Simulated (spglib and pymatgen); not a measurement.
# Ho2SeO2 in P-3m1

```cif
data_Ho2O2Se
_chemical_formula_sum 'Ho2 Se1 O2'
_space_group_name_H-M_alt 'P-3m1'
_space_group_IT_number 164
_space_group_name_Hall '-P 3 2"'
_cell_length_a 3.80052
_cell_length_b 3.80052
_cell_length_c 6.75888
_cell_angle_alpha 90.000
_cell_angle_beta 90.000
_cell_angle_gamma 120.000
loop_
_atom_site_label
_atom_site_type_symbol
_atom_site_symmetry_multiplicity
_atom_site_Wyckoff_symbol
_atom_site_fract_x
_atom_site_fract_y
_atom_site_fract_z
_atom_site_occupancy
Ho1 Ho 2 d 0.33333 0.66667 0.29160 1
Se1 Se 1 a 0.00000 0.00000 0.00000 1
O1 O 2 d 0.66667 0.33333 0.37453 1
```

Q: What layers does a cut along (100) meet, and what is the surface unit cell?

A: Surface mesh 3.801 Å × 6.759 Å, angle 90.0°, area 25.69 Å². The stacking repeats (up to a lateral shift) every 3.291 Å. Layers (atoms within 0.1 Å grouped), per mesh:

```csv
layer,height (Å),atoms,gap to next (Å)
1,0.00,Se,1.10
2,1.10,Ho O,1.10
3,2.19,Ho O,1.10
```

Coordinates from mp-13974 of the Materials Project (computed, not measured). (spglib and pymatgen; tolerance 0.01 Å.)
